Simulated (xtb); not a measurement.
A run for xtb: GFN-FF on C2H8BN (SMILES BN(C)C), a point of a torsion scan.

```
$ xtb mol.xyz --gfnff --sp --chrg 0 --uhf 0
12

B     -0.79345850     1.24955328     0.51832893
N     -0.10959146     0.13978486     0.07230232
C      1.33424473     0.01245809     0.15787194
C     -0.73851128    -1.01416353    -0.52866380
H     -1.95880228     1.29104512     0.40320787
H     -0.19366046     2.12967879     1.00741396
H      1.82340523     0.55862096    -0.65438797
H      1.63300109    -1.03472810     0.10971563
H      1.69123370     0.43298880     1.09735770
H     -1.81073468    -0.85272418    -0.60003045
H     -0.34267543    -1.19213420    -1.53415403
H     -0.55767979    -1.91109111     0.07319728
```

### Question
Give the final energy of this run.

### Answer
-1.6199 hartree.
